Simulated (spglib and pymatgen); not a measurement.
Simulated powder pattern, Cu Kα1, λ = 1.54056 Å (kinematic, ideal powder, no thermal factors, no anomalous dispersion; the 14 strongest lines at most, above 1 %, up to 2θ = 90°):

| 2θ (°) | I/Imax (%) |
|---|---|
| 26.33 | 18 |
| 26.72 | 34 |
| 27.52 | 52 |
| 41.37 | 41 |
| 42.98 | 85 |
| 44.26 | 59 |
| 44.59 | 100 |
| 47.29 | 50 |
| 48.40 | 81 |
| 73.23 | 33 |
| 74.72 | 16 |
| 77.09 | 18 |
| 88.26 | 20 |
| 89.44 | 20 |

To which candidate does the pattern belong?
A. TaC, Fm-3m (No. 225), a = b = c = 4.4678 Å, α = β = γ = 90.00°
B. TaS2, R-3m, hexagonal axes (No. 166), a = b = 3.3834 Å, c = 19.0542 Å, α = β = 90.00°, γ = 120.00°
C. TaNi3, P2₁/m (No. 11), a = 4.5005 Å, b = 5.0775 Å, c = 8.5642 Å, α = γ = 90.00°, β = 100.88°
D. Ta2Ni, I4/mcm (No. 140), a = b = 6.1962 Å, c = 4.8392 Å, α = β = γ = 90.00°

C, TaNi3, P2₁/m (No. 11), a = 4.5005 Å, b = 5.0775 Å, c = 8.5642 Å, α = γ = 90.00°, β = 100.88°

Other candidates: TaS2, DFT-relaxed, Materials Project mp-555037; TaC, DFT-relaxed, Materials Project mp-1086; Ta2Ni, DFT-relaxed, Materials Project mp-1867.

Structure: Materials Project mp-569776, relaxed with DFT. (spglib and pymatgen; tolerance 0.01 Å.)
